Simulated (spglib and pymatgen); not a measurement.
**Sr2LiMgSi3 in Cmc2₁**

Space group Cmc2₁ (No. 36); a = 4.606 Å, b = 19.541 Å, c = 7.158 Å, α = β = γ = 90.00°

```csv
atom,site,symmetry,x,y,z
Li,4a,m..,0.0000,0.1935,0.9513
Sr,4a,m..,0.0000,0.4436,0.2517
Sr,4a,m..,0.0000,0.6539,0.2348
Mg,4a,m..,0.0000,0.1907,0.5567
Si,4a,m..,0.0000,0.2789,0.2536
Si,4a,m..,0.0000,0.0533,0.4171
Si,4a,m..,0.0000,0.0513,0.0848
```

Task: Generate every atomic position in the conventional cell.

Result: 28 atoms, in fractional coordinates:

```
atom       x       y       z
----  ------  ------  ------
Li    0.0000  0.1935  0.9513
Li    0.0000  0.8065  0.4513
Li    0.5000  0.3065  0.4513
Li    0.5000  0.6935  0.9513
Sr    0.0000  0.4436  0.2517
Sr    0.0000  0.5564  0.7517
Sr    0.5000  0.0564  0.7517
Sr    0.5000  0.9436  0.2517
Sr    0.0000  0.3461  0.7348
Sr    0.0000  0.6539  0.2348
Sr    0.5000  0.1539  0.2348
Sr    0.5000  0.8461  0.7348
Mg    0.0000  0.1907  0.5567
Mg    0.0000  0.8093  0.0567
Mg    0.5000  0.3093  0.0567
Mg    0.5000  0.6907  0.5567
Si    0.0000  0.2789  0.2536
Si    0.0000  0.7211  0.7536
Si    0.5000  0.2211  0.7536
Si    0.5000  0.7789  0.2536
Si    0.0000  0.0533  0.4171
Si    0.0000  0.9467  0.9171
Si    0.5000  0.4467  0.9171
Si    0.5000  0.5533  0.4171
Si    0.0000  0.0513  0.0848
Si    0.0000  0.9487  0.5848
Si    0.5000  0.4487  0.5848
Si    0.5000  0.5513  0.0848
```

The structure is the DFT-relaxed one (GGA, GGA+U or r2SCAN) of Materials Project entry mp-1218749. Analysis: spglib and pymatgen, 0.01 Å.
